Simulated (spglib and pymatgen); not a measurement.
# GdAl$_{3}$Ni$_{2}$: one structure

```cif
data_Al9Gd3Ni6
_chemical_formula_sum 'Gd3 Al9 Ni6'
_space_group_name_H-M_alt 'P6/mmm'
_space_group_IT_number 191
_space_group_name_Hall '-P 6 2'
_cell_length_a 9.02218
_cell_length_b 9.02218
_cell_length_c 4.04230
_cell_angle_alpha 90.000
_cell_angle_beta 90.000
_cell_angle_gamma 120.000
loop_
_atom_site_label
_atom_site_type_symbol
_atom_site_symmetry_multiplicity
_atom_site_Wyckoff_symbol
_atom_site_fract_x
_atom_site_fract_y
_atom_site_fract_z
_atom_site_occupancy
Gd1 Gd 2 d 0.33333 0.66667 0.50000 1
Gd2 Gd 1 a 0.00000 0.00000 0.00000 1
Al1 Al 3 f 0.00000 0.50000 0.00000 1
Al2 Al 6 k 0.29714 0.29714 0.50000 1
Ni1 Ni 6 l 0.18070 0.36139 0.00000 1
```

Q: Which lines does a powder of this crystal give with Cu Kα radiation (λ = 1.54184 Å)?

A: Simulated powder pattern, Cu Kα, λ = 1.54184 Å (kinematic, ideal powder, no thermal factors, no anomalous dispersion; the 30 strongest lines at most, above 1 %, up to 2θ = 90°):

```csv
2θ (°),I/Imax (%),hkl
19.68,34,(1 1 -2 0)
22.76,10,(2 0 -2 0)
24.80,61,(1 0 -1 1)
29.68,25,(1 1 -2 1)
31.86,22,(2 0 -2 1)
34.43,31,(3 0 -3 0)
37.72,100,(2 1 -3 1)
39.97,75,(2 2 -4 0)
41.23,42,(3 0 -3 1)
44.84,31,(0002)
46.08,17,(2 2 -4 1)
47.61,16,(3 1 -4 1)
49.41,7.1,(1 1 -2 2)
53.76,7.7,(4 1 -5 0)
56.13,11,(3 2 -5 1)
57.74,14,(3 0 -3 2)
58.78,7.7,(4 1 -5 1)
61.62,41,(2 2 -4 2)
61.69,7.0,(3 3 -6 0)
63.86,19,(5 0 -5 1)
67.54,5.8,(4 2 -6 1)
71.11,15,(5 1 -6 1)
72.53,6.5,(4 1 -5 2)
72.60,15,(6 0 -6 0)
77.93,12,(2 1 -3 3)
78.06,9.4,(4 3 -7 1)
79.44,6.9,(3 3 -6 2)
80.21,5.6,(3 0 -3 3)
86.25,7.4,(4 4 -8 0)
89.54,17,(6 0 -6 2)
```

Structure: Materials Project mp-1212604, relaxed with DFT. By spglib and pymatgen, symprec 0.01 Å.
